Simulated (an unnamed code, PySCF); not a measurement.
Species: Li₃ (charge 0, doublet). It need not be the lowest isomer of its formula. 
Structure (B3LYP-D3(BJ)/def2-TZVP (unnamed code) minimum search):
SMILES: [Li][Li][Li]
```xyz
3

Li    -1.1991    -0.8538     0.0158
Li     1.5842    -0.9560    -0.0058
Li    -0.3851     1.8097    -0.0100
```
Charge 0, spin multiplicity 2.

Quantity: atomisation energy (electronic, to ground-state atoms), in kJ/mol. Correlated levels leave the core frozen unless marked. UHF or UKS for open shells. No spin-orbit coupling. No relativistic terms. CBS(X,Y): correlation extrapolated as X^-3; Hartree-Fock from the larger set.

The UHF reference is spin-contaminated (<S^2> 0.48 over the pure value in the largest basis). The T1 diagnostic of CCSD in the largest basis is 0.146, which is high, so the coupled-cluster rows are less sure than usual.

```json
[
 {"level": "PBE/def2-TZVPD", "program": "unnamed code", "atomisation energy (kJ/mol)": "142.2"},
 {"level": "revPBE-D4/def2-TZVPD", "program": "unnamed code + dftd4", "atomisation energy (kJ/mol)": "140.5"},
 {"level": "MN15-D3(BJ)/def2-TZVPD", "program": "PySCF + dftd3", "atomisation energy (kJ/mol)": "___"},
 {"level": "HSE06-D3(BJ)/def2-TZVPD", "program": "unnamed code + dftd3", "atomisation energy (kJ/mol)": "140.9"},
 {"level": "B2GP-PLYP/def2-TZVPD", "program": "unnamed code", "atomisation energy (kJ/mol)": "114.7"},
 {"level": "SCS-MP2/STO-3G", "program": "unnamed code", "atomisation energy (kJ/mol)": "105.2"},
 {"level": "CCSD(T)/CBS(def2-TZVPPD,def2-QZVPPD)", "program": "unnamed code", "atomisation energy (kJ/mol)": "___"}
]
```

**Question.** Complete the blanks.

**Answer.** 
- MN15-D3(BJ)/def2-TZVPD, atomisation energy (kJ/mol): 147.4
- CCSD(T)/CBS(def2-TZVPPD,def2-QZVPPD), atomisation energy (kJ/mol): 158.0
